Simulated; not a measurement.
# Random alloy of the MnP-type NiSi-NiGe line, x = 0.875 (64 atoms): geometry optimisation

Aim: bring random alloy of the MnP-type NiSi-NiGe line, x = 0.875 (64 atoms) to a nearby minimum of the energy and see what moves.

Program: an electronic-structure code. Level of theory: Kohn-Sham DFT, PBE, PAW (set soft_2), plane waves. Results are calculated unless marked as measured.

Report form: the programs' logs are mostly left out.

## Step 1: Set-up

The cell holds 64 atoms: 32 Ni, 28 Ge and 4 Si. Cell: a = 10.783 Å, b = 6.893 Å, c = 11.645 Å, α = 90.0°, β = 90.0°, γ = 90.0°. It derives from SiNi (MnP-type NiSi-NiGe) and NiGe, repeated 2×2×2. MnP-type NiSi-NiGe: 64 atoms, 28 of 32 Si sites given to Ge at random, cell and internal coordinates interpolated linearly between the end members (Vegard's rule); not relaxed, displaced by a Gaussian of 0.02 Å. Lattice constants are starting values near those of PBE.

Limits known from the start: The host structure and its lattice constant were typed by rule, without a check against the phase diagram. The main run has no spin polarisation, so moments on Ni can't form in it, and no Hubbard term.

## Step 2: Single point at the start

The forces at the start show how far the geometry lies from a minimum of this functional.

The input, input.yaml:

```yaml
crystal:
  lattice:
    - [10.7825, 0.0, 0.0]
    - [0.0, 6.8925, 0.0]
    - [0.0, 0.0, 11.645]
  atoms:
    - { symbol: Ni, position: [0.00691, 0.12322, 0.09284] }
    - { symbol: Ni, position: [0.24411, 0.37751, 0.3398] }
    - { symbol: Ni, position: [0.49934, 0.37279, 0.4068] }
    - { symbol: Ni, position: [0.25344, 0.12924, 0.15271] }
    - { symbol: Ge, position: [0.0889, 0.12389, 0.29525] }
    - { symbol: Si, position: [0.15846, 0.3745, 0.04179] }
    - { symbol: Si, position: [0.41058, 0.37669, 0.20481] }
    - { symbol: Ge, position: [0.34162, 0.12762, 0.45756] }
[... 52 atom lines left out ...]
    - { symbol: Ge, position: [0.58714, 0.62591, 0.79416] }
    - { symbol: Ge, position: [0.6629, 0.87468, 0.54224] }
    - { symbol: Ge, position: [0.91154, 0.8757, 0.70718] }
    - { symbol: Ge, position: [0.83936, 0.62837, 0.95733] }
kpoints:
  mp_grid: { grid: [2, 3, 2] }
hamiltonian:
  xc: pbe
scf:
  occupations: { method: fermi_dirac, width: 0.1 }
output:
  forces: true
```

Started as:

```bash
$ dft run input.yaml --threads 6 --pin off --max-ram 102400MiB --backend cuda --events-out ev --progress --plain --runs-dir out
```

The job ended after 7.7 s (1 × NVIDIA H100 80GB HBM3 with 6 threads of AMD EPYC 7R13 (Zen 3), shared host; peak memory 1.4 GiB; 13 s of CPU time).

That memory is the host's; the program planned up to 17.8 GiB on the GPU.

Numbers from this run:

| Property | Result |
| --- | --- |
| free energy | -309694.1978 eV |
| free energy per atom | -4838.9718 eV/atom |
| SCF cycles | 10 |
| r.m.s. force component | 0.3184 eV/Å |
| longest force | 0.9349 eV/Å |
| Fermi energy | 14.99 eV |

The r.m.s. force component of 0.32 eV/Å sets the starting point.

Length of the force by element:

| element | coordination | atoms | mean length of the force (eV/Å) | spread | least | most |
| --- | --- | --- | --- | --- | --- | --- |
| Ge | all | 28 | 0.587 | 0.161 | 0.279 | 0.935 |
| Ni | all | 32 | 0.463 | 0.190 | 0.0967 | 0.804 |
| Si | all | 4 | 0.494 | 0.146 | 0.349 | 0.736 |

## Step 3: Cell and atoms relaxed

Cell and atoms are freed together, to release stress as well as forces.

Changes to input.yaml since step 2:

```diff
@@ -15 +15,5 @@
   forces: true
+relax:
+  f_tol: 0.04
+  max_steps: 150
+  cell: {}
```

The job ended after 24 s (1 × NVIDIA H100 80GB HBM3 with 6 threads; peak memory 1.5 GiB; 61 s of CPU time).

That memory is the host's; the program planned up to 18.2 GiB on the GPU.

The program notes that the band table was not solved further than the SCF left it.

The steps of the relaxation:

| step | energy less that of the first step (eV) | largest force component (eV/Å) | pressure (GPa) | volume (Å³) |
| --- | --- | --- | --- | --- |
| 1 | 0.0000 | 0.9059 | -0.23 | 865.44 |
| 2 | -0.7233 | 0.4762 | -0.43 | 867.40 |
| 3 | -1.0162 | 0.2656 | 0.18 | 865.47 |
| 4 | -1.0496 | 0.0257 | 0.08 | 866.23 |
| 5 | -1.0505 | 0.0061 | -0.02 | 866.81 |
| 6* | -1.0511 | 0.0061 | -0.02 | 866.81 |

Relaxation steps marked * repeat the geometry before them on a plane-wave basis chosen anew for their cell, so energy and pressure can jump there.

| cell as run | before | after | change |
| --- | --- | --- | --- |
| a (Å) | 10.783 | 10.836 | +0.5 % |
| b (Å) | 6.893 | 6.825 | -1.0 % |
| c (Å) | 11.645 | 11.721 | +0.7 % |
| volume (Å³/atom) | 13.52 | 13.54 | +0.2 % |

The atoms that moved most (Å, as changes of fractional coordinates times the final cell):

| atom | dx | dy | dz | length |
| --- | --- | --- | --- | --- |
| Ni20 | -0.008 | -0.128 | -0.046 | 0.136 |
| Ge24 | 0.118 | 0.035 | 0.010 | 0.123 |
| Ge23 | -0.098 | -0.019 | -0.046 | 0.110 |
| Ni33 | -0.018 | 0.054 | 0.083 | 0.101 |
| Ge21 | 0.085 | -0.036 | -0.035 | 0.099 |
| Ni19 | 0.047 | 0.057 | -0.066 | 0.099 |
| Ni4 | 0.003 | 0.097 | 0.014 | 0.098 |
| Ni3 | -0.011 | -0.046 | -0.082 | 0.094 |

The relaxation changed the energy by -16.4 meV/atom, and atoms moved by 0.072 Å r.m.s., 0.14 Å at most.

## Step 4: Distances and neighbours after relaxation

Density 7.71 g/cm³, 13.54 Å³ an atom.

Pair distribution functions g(r), in bins of 0.2 Å:

| r (Å) | total | Ni-Ni | Ni-Ge | Ni-Si | Ge-Ge | Ge-Si | Si-Si |
| --- | --- | --- | --- | --- | --- | --- | --- |
| 2.20 | 0.13 | 0.00 | 0.00 | 2.08 | 0.00 | 0.00 | 0.00 |
| 2.40 | 4.51 | 0.00 | 8.93 | 9.49 | 0.00 | 0.00 | 0.00 |
| 2.60 | 0.81 | 0.00 | 1.86 | 0.00 | 0.00 | 0.00 | 0.00 |
| 2.80 | 2.00 | 5.34 | 0.00 | 0.00 | 2.71 | 2.33 | 5.80 |
| 3.00 | 0.04 | 0.16 | 0.00 | 0.00 | 0.00 | 0.00 | 0.00 |
| 3.20 | 0.13 | 0.32 | 0.00 | 0.00 | 0.25 | 0.00 | 0.00 |
| 3.40 | 2.08 | 1.16 | 0.00 | 0.00 | 7.02 | 7.88 | 3.67 |
| 3.60 | 0.35 | 0.38 | 0.55 | 0.00 | 0.07 | 0.00 | 0.00 |
| 3.80 | 0.35 | 0.04 | 0.25 | 0.77 | 0.76 | 0.61 | 0.00 |
| 4.00 | 0.96 | 1.30 | 0.94 | 0.84 | 0.63 | 1.00 | 0.00 |
| 4.20 | 2.08 | 1.56 | 3.35 | 3.58 | 0.00 | 0.00 | 0.00 |
| 4.40 | 1.30 | 5.07 | 0.06 | 0.00 | 0.00 | 0.00 | 0.00 |
| 4.60 | 0.31 | 0.16 | 0.51 | 0.50 | 0.00 | 0.28 | 0.00 |
| 4.80 | 1.06 | 0.00 | 0.77 | 0.46 | 2.78 | 3.00 | 0.00 |
| 5.00 | 1.13 | 0.00 | 2.25 | 2.40 | 0.00 | 0.00 | 0.00 |
| 5.20 | 0.31 | 0.00 | 0.60 | 0.80 | 0.00 | 0.00 | 0.00 |
| 5.40 | 1.21 | 0.78 | 1.70 | 1.28 | 0.72 | 0.84 | 0.00 |
| 5.60 | 0.94 | 0.63 | 0.87 | 0.94 | 1.41 | 1.18 | 2.77 |
| 5.80 | 1.69 | 1.23 | 1.13 | 1.40 | 3.16 | 3.08 | 5.08 |
| 6.00 | 0.72 | 0.65 | 0.53 | 0.44 | 1.23 | 1.22 | 0.00 |
| 6.20 | 0.56 | 0.95 | 0.08 | 0.14 | 1.10 | 1.28 | 0.00 |
| 6.40 | 1.15 | 2.32 | 0.63 | 0.53 | 1.03 | 1.20 | 0.00 |
| 6.60 | 1.23 | 1.38 | 1.73 | 1.99 | 0.00 | 0.00 | 0.00 |
| 6.80 | 1.82 | 2.85 | 1.55 | 1.33 | 1.44 | 1.07 | 3.70 |
| 7.00 | 0.61 | 0.27 | 0.63 | 0.73 | 0.91 | 0.75 | 1.76 |
| 7.20 | 0.58 | 0.21 | 1.02 | 0.98 | 0.00 | 0.17 | 0.81 |
| 7.40 | 0.93 | 0.74 | 1.11 | 1.09 | 0.81 | 0.62 | 0.80 |
| 7.60 | 0.94 | 0.06 | 1.07 | 1.03 | 1.57 | 1.44 | 3.01 |

## Step 5: Single point at the relaxed geometry

The electronic structure is read at the final geometry, in a run of its own.

The input, input.yaml:

```yaml
crystal:
  lattice:
    - [10.83595, 0.00075, 0.00017]
    - [0.00048, 6.82459, -0.00021]
    - [0.00018, -0.00036, 11.72144]
  atoms:
    - { symbol: Ni, position: [0.00796, 0.13326, 0.09383] }
    - { symbol: Ni, position: [0.25229, 0.37605, 0.34211] }
    - { symbol: Ni, position: [0.49834, 0.36605, 0.39982] }
    - { symbol: Ni, position: [0.25372, 0.14339, 0.15387] }
    [... 54 atom lines left out ...]
    - { symbol: Ni, position: [0.99804, 0.87454, 0.90662] }
    - { symbol: Ni, position: [0.75177, 0.62492, 0.65447] }
    - { symbol: Ge, position: [0.59553, 0.62542, 0.79392] }
    - { symbol: Ge, position: [0.65533, 0.87583, 0.54182] }
    - { symbol: Ge, position: [0.90384, 0.87579, 0.70873] }
    - { symbol: Ge, position: [0.84359, 0.62569, 0.9567] }
kpoints:
  mp_grid: { grid: [2, 3, 2] }
hamiltonian:
  xc: pbe
scf:
  occupations: { method: fermi_dirac, width: 0.1 }
output:
  forces: true
  stress: true
  populations: true
  dos:
    method: { smearing: { sigma: 0.08 } }
    de: 0.05
    projected: { site_lists: { Ge: [Ge], Ni: [Ni], Si: [Si] } }
  eigenvalues: true
  write_density: true
  write_potential: true
  volumetric_format: npy
```

It took 13 s on 1 × NVIDIA H100 80GB HBM3 with 6 threads; peak memory 2.3 GiB.

That memory is the host's; the program planned up to 20.4 GiB on the GPU.

Read from the output:

| Item | Value |
| --- | --- |
| free energy | -309695.2488 eV |
| free energy per atom | -4838.9883 eV/atom |
| SCF cycles | 10 |
| pressure | -0.0247 GPa |
| r.m.s. force component | 0.00176 eV/Å |
| longest force | 0.00702 eV/Å |
| Fermi energy | 15 eV |
| levels partly filled by over 2 per cent | 61 |
| spilling of the projection | 0.006042 |

Löwdin charges by element (they lack the spilled electrons, 0.093 e an atom on average):

| element | coordination | atoms | mean charge (e) | spread | least | most |
| --- | --- | --- | --- | --- | --- | --- |
| Ge | all | 28 | -0.350 | 0.0056 | -0.360 | -0.337 |
| Ni | all | 32 | 0.525 | 0.0024 | 0.52 | 0.529 |
| Si | all | 4 | -0.260 | 0.0011 | -0.261 | -0.258 |

Density of states as counts of states in windows of 1 eV (from the Fermi level), total and the larger projections:

| from (eV) | to (eV) | total | Ni d | Ge p | Ge s | Ni s |
| --- | --- | --- | --- | --- | --- | --- |
| -10 | -9 | 13.0 | 0.6 | 2.5 | 7.3 | 1.5 |
| -9 | -8 | 23.5 | 2.6 | 2.7 | 14.4 | 1.8 |
| -8 | -7 | 4.9 | 0.8 | 0.4 | 2.0 | 0.2 |
| -7 | -6 | 2.7 | 0.5 | 1.4 | 0.1 | 0.4 |
| -6 | -5 | 24.1 | 5.4 | 12.5 | 1.3 | 2.5 |
| -5 | -4 | 29.7 | 11.5 | 11.7 | 1.9 | 2.2 |
| -4 | -3 | 79.1 | 55.3 | 16.8 | 1.2 | 1.9 |
| -3 | -2 | 122.5 | 104.8 | 12.3 | 0.7 | 0.8 |
| -2 | -1 | 100.1 | 88.4 | 7.1 | 1.2 | 0.9 |
| -1 | 0 | 25.6 | 15.8 | 6.2 | 1.4 | 0.5 |
| 0 | 1 | 27.4 | 11.3 | 9.7 | 2.9 | 0.9 |
| 1 | 2 | 23.3 | 7.0 | 10.2 | 2.3 | 1.0 |
| 2 | 3 | 23.8 | 5.0 | 11.7 | 1.9 | 2.1 |
| 3 | 4 | 27.7 | 3.9 | 14.6 | 1.5 | 3.2 |
| 4 | 5 | 20.7 | 2.0 | 11.8 | 0.7 | 2.2 |

Between -26 and -10 eV lie 303 more states.

The stored curve holds about 728 of the 984 electrons; the rest, give or take the few that broadening carries across the Fermi level, lie in deeper levels below its range.

The levels nearest the highest filled one (over half full), pooled over k-points and spins:

| level less the highest filled one (eV) | occupation |
| --- | --- |
| -0.0489 | 1.44 |
| -0.0341 | 1.38 |
| -0.0257 | 1.34 |
| -0.0214 | 1.32 |
| -0.0168 | 1.3 |
| 0 | 1.22 |
| 0.164 | 0.467 |
| 0.170 | 0.447 |
| 0.172 | 0.438 |
| 0.176 | 0.423 |
| 0.186 | 0.392 |
| 0.193 | 0.37 |

Electrostatic potential energy in the ac plane at fractional y = 0.123, with atoms of Ni and Ge and Si within 0.2 Å of it. With pseudopotentials it is smooth inside the atoms' cores, unlike the true potential.

Ten even steps from '_' (-50 eV) to '@' (18 eV), each cell a mean:
```
@@@@@@@@@@@@@@%%**==::--++%%@@@@@@@@@@@@@@@@%%**==::--++%%@@
@@@@@@@@@@@@@@@@**==--==**%%@@@@@@@@@@@@@@@@@@##==--==**%%@@
@@@@%%%%@@@@@@@@%%##**##%%@@@@@@@@@@@@@@@@@@@@@@######%%@@@@
%%**++++**%%@@@@@@@@@@@@@@@@@@@@##++==**%%@@@@@@@@@@@@@@@@@@
##++----==##@@@@@@@@@@@@@@@@@@##--____--##@@@@@@@@@@@@@@@@@@
%%++==--++##@@@@@@@@@@@@@@@@@@%%==....==##@@@@@@@@@@@@@@@@@@
@@%%######%%##****%%@@@@@@@@@@@@%%****%%%%##++**%%@@@@@@@@@@
%%%%@@@@@@##::____==%%@@@@@@%%%%%%@@@@@@##::____==%%@@@@@@%%
::==##@@@@##::____==%%@@@@##--..--##@@@@##::____==%%@@@@##--
__..**@@@@@@##++++##@@@@@@==____..++@@@@@@##++**%%@@@@%%==__
..==##@@@@@@@@@@@@%%%%%%@@##--::==##@@@@@@@@@@@@%%%%%%%%**--
%%@@@@@@@@@@@@@@##**++++##%%%%%%@@@@@@@@@@@@@@%%++++++##%%%%
@@@@@@@@@@@@@@%%**==::--++%%@@@@@@@@@@@@@@@@%%**==::--++%%@@
@@@@@@@@@@@@@@@@**==--==**%%@@@@@@@@@@@@@@@@@@**==--==**%%@@
@@@@%%%%@@@@@@@@%%##**##%%@@@@@@@@@@@@@@@@@@@@%%##**##%%@@@@
%%##++++**%%@@@@@@@@@@@@@@@@@@@@##++++##%%@@@@@@@@@@@@@@@@@@
##++----==##@@@@@@@@@@@@@@@@@@##--____--##@@@@@@@@@@@@@@@@@@
%%++==--++##@@@@@@@@@@@@@@@@@@%%==....==%%@@@@@@@@@@@@@@@@@@
@@%%##**##%%##****%%@@@@@@@@@@@@%%****##%%##++**%%@@@@@@@@@@
%%%%@@@@@@%%--__..==%%@@@@@@%%##%%@@@@@@##::____==%%@@@@@@%%
::--##@@@@##::____==%%@@@@**::..--##@@@@##::____==%%@@@@##==
____++@@@@@@##++++##@@@@%%==____..**@@@@@@##++**%%@@@@@@++__
..--##@@@@@@@@@@@@%%%%%%%%##--::==%%@@@@@@@@@@@@%%%%%%%%##--
%%%%@@@@@@@@@@@@##**++++##%%%%%%@@@@@@@@@@@@@@%%++++++##%%%%
```
Columns run along a (10.8 Å; values clipped at the 3rd and 97th percentile), rows up along c (11.7 Å). Atoms in or near the plane, at fractional coordinates: Ni at (0.01, 0.09), Ni at (0.25, 0.15), Ge at (0.10, 0.29), Ge at (0.34, 0.46), Ni at (0.00, 0.60), Ni at (0.25, 0.66), Ge at (0.09, 0.79), Ge at (0.34, 0.96), Ni at (0.50, 0.10), Ni at (0.75, 0.16), Si at (0.59, 0.29), Ge at (0.84, 0.46), Ni at (0.50, 0.60), Ni at (0.75, 0.66) and more.

Valence density in the ac plane at fractional y = 0.123, with atoms of Ni and Ge and Si within 0.2 Å of it. It is the smooth field of the valence electrons, not physical close to the nuclei.

Values in e/Å³, 13 rows by 16 columns, each cell a mean:
```
 0  0  0  0  1 19  4  0  0  0  0  0  1 19  4  0
 0  1  0  0  0  1  0  0  0  0  0  0  0  1  0  0
 1 19  4  0  0  0  0  0  0  0  0  0  0  0  0  0
 0  2  1  2  3  0  0  0  0  0  0  2  3  0  0  0
 7  1  0 10 21  1  0  4  8  1  0 11 19  1  0  4
17  1  0  1  1  0  0  7 16  1  0  0  1  0  0  7
 0  0  0  0  1 13  3  0  0  0  0  0  1 13  3  0
 0  0  0  0  1  8  2  0  0  0  0  0  1  8  2  0
 1  7  2  0  0  0  0  0  0  0  0  0  0  0  0  0
 1 13  3  0  0  0  0  0  0  0  0  0  0  0  0  0
 1  0  0  6 14  1  0  1  1  0  0  9 16  1  0  0
21  1  0  3  7  1  0 10 20  1  0  4  6  0  0  7
 4  0  0  0  0  1  1  1  2  0  0  0  0  1  1  1
```
Columns run along a (10.8 Å), rows up along c (11.7 Å). Atoms in or near the plane, at fractional coordinates: Ni at (0.01, 0.09), Ni at (0.25, 0.15), Ge at (0.10, 0.29), Ge at (0.34, 0.46), Ni at (0.00, 0.60), Ni at (0.25, 0.66), Ge at (0.09, 0.79), Ge at (0.34, 0.96), Ni at (0.50, 0.10), Ni at (0.75, 0.16), Si at (0.59, 0.29), Ge at (0.84, 0.46), Ni at (0.50, 0.60), Ni at (0.75, 0.66) and more.

Mean Löwdin charges: Ge -0.35, Ni +0.52, Si -0.26 e (they miss 0.60 % of the electrons, so they add up to more than the cell's charge). Within 0.4 eV of the Fermi level the largest share is Ni d (54 % of the projected weight).

The surroundings of Si7, one of the 4 Si atoms, nearest first, numbered as they follow in the input and with coordinates relative to it.

| atom | x | y | z | distance (Å) | Löwdin charge (e) |
| --- | --- | --- | --- | --- | --- |
| Si7 | 0.00 | 0.00 | 0.00 | 0.00 | -0.26 |
| Ni2 | -1.70 | 0.02 | 1.53 | 2.29 | 0.52 |
| Ni33 | 1.00 | -1.64 | -1.31 | 2.32 | 0.52 |
| Ni49 | 0.98 | 1.66 | -1.33 | 2.34 | 0.52 |
| Ni4 | -1.69 | -1.57 | -0.67 | 2.40 | 0.52 |
| Ni20 | -1.68 | 1.59 | -0.67 | 2.41 | 0.52 |
| Ni3 | 0.96 | -0.05 | 2.21 | 2.41 | 0.52 |
| Si37 | 1.97 | -1.69 | 0.90 | 2.75 | -0.26 |
| Ge53 | 2.00 | 1.72 | 0.95 | 2.80 | -0.34 |

## Step 6: K-mesh 3×4×3

Large cells are often run on few k-points; this run checks whether the reference had enough.

Changes to input.yaml since step 5:

```diff
@@ -8,3 +8,3 @@
 kpoints:
-  mp_grid: { grid: [2, 3, 2] }
+  mp_grid: { grid: [3, 4, 3] }
 hamiltonian:
@@ -22,4 +22 @@
   eigenvalues: true
-  write_density: true
-  write_potential: true
-  volumetric_format: npy
```

Wall time 20 s (1 × NVIDIA H100 80GB HBM3 with 6 threads); peak memory 2.4 GiB; 57 s of CPU time.

That memory is the host's; the program planned up to 27.4 GiB on the GPU.

Geometry and reference: those of the single point at the relaxed geometry.

Forces differ from those of the single point at the relaxed geometry by 9.2 meV/Å r.m.s.; the energy by +4.4 meV/atom and the pressure by +0.075 GPa. It took 20 s and 10 cycles; the reference's time can't be set against it, since the two runs asked for unlike analyses.

## Step 7: Functional r2SCAN (500 eV)

The meta-GGA r2SCAN uses the kinetic energy density as well as the density and its gradient. Besides, the cutoff goes from 420 to 500 eV.

This step: Kohn-Sham DFT, r2SCAN, PAW (set soft_2), plane waves.

Changes to input.yaml since step 6:

```diff
@@ -8,5 +8,5 @@
 kpoints:
-  mp_grid: { grid: [3, 4, 3] }
+  mp_grid: { grid: [2, 3, 2] }
 hamiltonian:
-  xc: pbe
+  xc: r2scan
 scf:
```

It took 14 s on 1 × NVIDIA H100 80GB HBM3 with 6 threads; peak memory 2.6 GiB.

That memory is the host's; the program planned up to 22.3 GiB on the GPU.

Geometry and reference: those of the single point at the relaxed geometry.

Forces differ from those of the single point at the relaxed geometry by 57 meV/Å r.m.s.; the pressure by -5.0 GPa.

## Step 8: Functional PBEsol

PBEsol restores the gradient expansion of exchange for slowly varying densities and usually gives shorter bonds in solids than PBE.

This step: Kohn-Sham DFT, PBEsol, PAW (set soft_2), plane waves.

Changes to input.yaml since step 7:

```diff
@@ -10,3 +10,3 @@
 hamiltonian:
-  xc: r2scan
+  xc: pbesol
 scf:
```

Run time: 11 s. Hardware: 1 × NVIDIA H100 80GB HBM3 with 6 threads; peak memory 2.3 GiB.

That memory is the host's; the program planned up to 20.4 GiB on the GPU.

Geometry and reference: those of the single point at the relaxed geometry.

Forces differ from those of the single point at the relaxed geometry by 27 meV/Å r.m.s.; the pressure by -6.5 GPa.

## Step 9: What each setting buys

Differences are against the single point at the relaxed geometry (Kohn-Sham DFT, PBE, PAW (set soft_2), plane waves), whose r.m.s. force component is 0.00176 eV/Å. Energies are set beside the reference only for runs with its functional, potentials and electron count. Times are for 1 × NVIDIA H100 80GB HBM3 with 6 threads of AMD EPYC 7R13 (Zen 3), shared host. The reference's time includes grids, which some other runs skip.

| run | Δ force, r.m.s. (meV/Å) | Δ energy (meV/atom) | Δ pressure (GPa) | cycles | time | host memory (GiB) | planned on the GPU (GiB) |
| --- | --- | --- | --- | --- | --- | --- | --- |
| reference | - | - | - | 10 | 13 s | 2.3 | 20 |
| k-mesh 3×4×3 | 9.15 | 4.38 | 0.0746 | 10 | 20 s | 2.4 | 27 |
| functional r2SCAN (500 eV) | 56.5 | - | -4.96 | 19 | 14 s | 2.6 | 22 |
| functional PBEsol | 26.8 | - | -6.51 | 10 | 11 s | 2.3 | 20 |

## Step 10: Results

| Item | Value |
| --- | --- |
| energy change in the relaxation | -16.42 meV/atom |
| r.m.s. displacement | 0.072 Å |
| largest displacement | 0.136 Å |
| free energy per atom | -4838.9883 eV/atom |
| density | 7.709 g/cm³ |
| pressure | -0.0247 GPa |
| r.m.s. force component | 0.00176 eV/Å |
| wall time of the 6 DFT runs | 90 s |

In words: Relaxation lowers the energy by 16.4 meV/atom and moves atoms by 0.072 Å r.m.s.; the r.m.s. force component goes from 0.32 to 0.0018 eV/Å. Displacements are taken in the final cell, so they leave out its strain. The cell grew by 0.2 % in volume. First to last step the energy falls by 1.051 eV, across changes of basis; the largest move, 0.14 Å, is that of Ni20. Levels near the Fermi energy are neither full nor empty under the smearing, so no gap is quoted.

Among the changes of functional, dispersion, potentials or spin set against this reference, functional r2SCAN (500 eV) moves the forces most, by 57 meV/Å r.m.s.

[Logs are printed without paths, hosts, clocks, repeated set-up lines and the standing remarks that a program may print on its own settings, such as how far it seeks lower states.]

[Hosts, paths, dates, database ids (printed as entryN), source tags and the programs' standing remarks are cut or masked in the printed files.]
